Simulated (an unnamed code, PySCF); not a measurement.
Gas-phase reaction (SMILES): C1[C@H]2C[C@@H]12 -> [CH]1[C@@H]2C[C@H]12 + H atom; the C-H bond at the site shown breaks (other sites are not compared here).

Each molecule is optimised on its own at B3LYP-D3(BJ)/def2-TZVP (unnamed code). Valence correlation only, unless marked. UHF or UKS for open shells. No spin-orbit coupling. Non-relativistic. Basis-set limits of correlation are two-point, X^-3; Hartree-Fock from the larger set. [CCSD(T)-MP2]/basis is that difference in the basis named. Thermal terms are rigid-rotor harmonic-oscillator values from B3LYP-D3(BJ) frequencies (PySCF) at 298.15 K and 1 atm. 1 Eh = 627.5095 kcal/mol. Atoms have translation alone. Electronic entropy comes from spin alone.

| species | E, RI-MP2/CBS(cc-pVTZ,cc-pVQZ)+[CCSD(T)-MP2]/cc-pVTZ (unnamed code) (Eh) | E, PBE0-D4/def2-TZVPD (unnamed code + dftd4) (Eh) | H - E (Eh) | G - E (Eh) |
|---|---|---|---|---|
| C1[C@H]2C[C@@H]12 | -155.73269 | -155.82156 | 0.09089 | 0.06145 |
| [CH]1[C@@H]2C[C@H]12 | -155.06053 | -155.15415 | 0.07766 | 0.04707 |
| H atom | -0.49995 | -0.50104 | 0.00236 | -0.01065 |

Question: Work out ΔE and ΔH, ΔG, ΔS and the equilibrium constant at 298.15 K at the first level, then ΔH at the second.

Answer: 
1. ΔE = [(-155.06053) + (-0.49995)] - [(-155.73269)] = 0.17221 Eh = 108.1 kcal/mol at RI-MP2/CBS(cc-pVTZ,cc-pVQZ)+[CCSD(T)-MP2]/cc-pVTZ.
2. The terms H - E add up to -0.01087 Eh, so ΔH = (0.17221 + (-0.01087))×627.5095 = 101.2 kcal/mol.
3. The terms G - E add up to -0.02503 Eh, so ΔG = 92.4 kcal/mol, and ΔS = (-0.01087 - (-0.02503))×627509.5/298.15 = 29.8 cal/(mol K).
4. log10 K = -ΔG/(RT ln 10) = -67.7, with RT ln 10 = 1.3642 kcal/mol.
5. With ΔH and ΔS taken as constant, ΔG changes sign near ΔH/ΔS = 3400 K, a rough figure that leaves out heat capacities.
6. At PBE0-D4/def2-TZVPD the same steps give ΔE = 104.4 and ΔH = 97.6 kcal/mol, a shift of -3.6 from the first level.
7. These values are not checked against measurement here, since the tables used lack a sound gas-phase enthalpy of formation for at least one species.
